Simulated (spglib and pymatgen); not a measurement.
Space group P-4m2 (No. 115); a = b = 4.1404 Å, c = 10.1151 Å, α = β = γ = 90.00°

```tsv
atom	site	symmetry	x	y	z
Nd	2g	2mm.	0.0000	0.5000	0.2472
Si	2g	2mm.	0.5000	0.0000	0.1190
Si	2g	2mm.	0.5000	0.0000	0.3759
Ru	1b	-4m2	0.5000	0.5000	0.0000
Rh	1d	-4m2	0.0000	0.0000	0.5000
Rh	1a	-4m2	0.0000	0.0000	0.0000
Rh	1c	-4m2	0.5000	0.5000	0.5000
```

Task: What layers does a cut along (110) meet, and what is the surface unit cell?

Result: Surface mesh 5.855 Å × 10.115 Å, angle 90.0°, area 59.23 Å². The stacking repeats (up to a lateral shift) every 2.928 Å. Layers (atoms within 0.1 Å grouped), per mesh:

```
layer  height (Å)    atoms  gap to next (Å)
-----  ----------  -------  ---------------
1            0.00  Nd2 Si4             1.46
2            1.46   Rh3 Ru             1.46
```

The structure is the DFT-relaxed one (GGA, GGA+U or r2SCAN) of Materials Project entry mp-1220300. Worked out with spglib and pymatgen to 0.01 Å.
